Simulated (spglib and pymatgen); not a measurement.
A powder of HfCo$_{2}$ is cubic.

Simulated powder pattern, Fe Kα, λ = 1.93735 Å (kinematic, ideal powder, no thermal factors, no anomalous dispersion; the 18 strongest lines at most, above 1 %, up to 2θ = 90°):

| 2θ (°) | I/Imax (%) |
|---|---|
| 28.22 | 21 |
| 46.93 | 73 |
| 55.66 | 100 |
| 58.37 | 12 |
| 68.54 | 1.5 |
| 75.70 | 5.8 |
| 87.20 | 29 |

Task: What lattice and cell parameters give these lines?

Result: With 1/d² = (h² + k² + l²)/a², the values of sin²θ stand in the ratios 3 : 8 : 11 : 12 : 16 : 19 : 24. Centring F, a = 6.8814 Å, b = 6.8814 Å, c = 6.8814 Å, α = 90.00°, β = 90.00°, γ = 90.00°. Lines: 28.22° (111), 46.93° (220), 55.66° (311), 58.37° (222), 68.54° (400), 75.70° (331), 87.20° (422). The structure behind the pattern has space group Fd-3m, origin choice 1 (No. 227); the lines alone need not fix it.

Coordinates from mp-2337 of the Materials Project (computed, not measured). Worked out with spglib and pymatgen to 0.01 Å.
